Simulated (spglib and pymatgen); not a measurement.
## Sr₂SnH₈O₈ in P2₁/c

Space group P2₁/c (No. 14); a = 6.137 Å, b = 11.300 Å, c = 6.190 Å, α = γ = 90.00°, β = 113.76°

```json
[
 {"atom": "Sr", "site": "4e", "symmetry": "1", "x": "0.2736", "y": "0.6297", "z": "0.1099"},
 {"atom": "Sn", "site": "2a", "symmetry": "-1", "x": "0.0000", "y": "0.0000", "z": "0.0000"},
 {"atom": "H", "site": "4e", "symmetry": "1", "x": "0.1411", "y": "0.1969", "z": "0.2262"},
 {"atom": "H", "site": "4e", "symmetry": "1", "x": "0.2455", "y": "0.3790", "z": "0.3278"},
 {"atom": "H", "site": "4e", "symmetry": "1", "x": "0.5847", "y": "0.4155", "z": "0.3138"},
 {"atom": "H", "site": "4e", "symmetry": "1", "x": "0.3670", "y": "0.2619", "z": "0.0533"},
 {"atom": "O", "site": "4e", "symmetry": "1", "x": "0.0206", "y": "0.6712", "z": "0.3759"},
 {"atom": "O", "site": "4e", "symmetry": "1", "x": "0.1200", "y": "0.4403", "z": "0.2459"},
 {"atom": "O", "site": "4e", "symmetry": "1", "x": "0.6505", "y": "0.4783", "z": "0.2495"},
 {"atom": "O", "site": "4e", "symmetry": "1", "x": "0.4556", "y": "0.2756", "z": "0.4717"}
]
```

Question: List all atoms of the conventional cell.

Answer: 38 atoms, in fractional coordinates:

```json
[
 {"atom": "Sr", "x": "0.2736", "y": "0.6297", "z": "0.1099"},
 {"atom": "Sr", "x": "0.2736", "y": "0.8703", "z": "0.6099"},
 {"atom": "Sr", "x": "0.7264", "y": "0.1297", "z": "0.3901"},
 {"atom": "Sr", "x": "0.7264", "y": "0.3703", "z": "0.8901"},
 {"atom": "Sn", "x": "0.0000", "y": "0.0000", "z": "0.0000"},
 {"atom": "Sn", "x": "0.0000", "y": "0.5000", "z": "0.5000"},
 {"atom": "H", "x": "0.1411", "y": "0.1969", "z": "0.2262"},
 {"atom": "H", "x": "0.1411", "y": "0.3031", "z": "0.7262"},
 {"atom": "H", "x": "0.8589", "y": "0.6969", "z": "0.2738"},
 {"atom": "H", "x": "0.8589", "y": "0.8031", "z": "0.7738"},
 {"atom": "H", "x": "0.2455", "y": "0.1210", "z": "0.8278"},
 {"atom": "H", "x": "0.2455", "y": "0.3790", "z": "0.3278"},
 {"atom": "H", "x": "0.7545", "y": "0.6210", "z": "0.6722"},
 {"atom": "H", "x": "0.7545", "y": "0.8790", "z": "0.1722"},
 {"atom": "H", "x": "0.4153", "y": "0.5845", "z": "0.6862"},
 {"atom": "H", "x": "0.4153", "y": "0.9155", "z": "0.1862"},
 {"atom": "H", "x": "0.5847", "y": "0.0845", "z": "0.8138"},
 {"atom": "H", "x": "0.5847", "y": "0.4155", "z": "0.3138"},
 {"atom": "H", "x": "0.3670", "y": "0.2381", "z": "0.5533"},
 {"atom": "H", "x": "0.3670", "y": "0.2619", "z": "0.0533"},
 {"atom": "H", "x": "0.6330", "y": "0.7381", "z": "0.9467"},
 {"atom": "H", "x": "0.6330", "y": "0.7619", "z": "0.4467"},
 {"atom": "O", "x": "0.0206", "y": "0.6712", "z": "0.3759"},
 {"atom": "O", "x": "0.0206", "y": "0.8288", "z": "0.8759"},
 {"atom": "O", "x": "0.9794", "y": "0.1712", "z": "0.1241"},
 {"atom": "O", "x": "0.9794", "y": "0.3288", "z": "0.6241"},
 {"atom": "O", "x": "0.1200", "y": "0.0597", "z": "0.7459"},
 {"atom": "O", "x": "0.1200", "y": "0.4403", "z": "0.2459"},
 {"atom": "O", "x": "0.8800", "y": "0.5597", "z": "0.7541"},
 {"atom": "O", "x": "0.8800", "y": "0.9403", "z": "0.2541"},
 {"atom": "O", "x": "0.3495", "y": "0.5217", "z": "0.7505"},
 {"atom": "O", "x": "0.3495", "y": "0.9783", "z": "0.2505"},
 {"atom": "O", "x": "0.6505", "y": "0.0217", "z": "0.7495"},
 {"atom": "O", "x": "0.6505", "y": "0.4783", "z": "0.2495"},
 {"atom": "O", "x": "0.4556", "y": "0.2244", "z": "0.9717"},
 {"atom": "O", "x": "0.4556", "y": "0.2756", "z": "0.4717"},
 {"atom": "O", "x": "0.5444", "y": "0.7244", "z": "0.5283"},
 {"atom": "O", "x": "0.5444", "y": "0.7756", "z": "0.0283"}
]
```

Structure: Materials Project mp-1198515, relaxed with DFT. By spglib and pymatgen, symprec 0.01 Å.
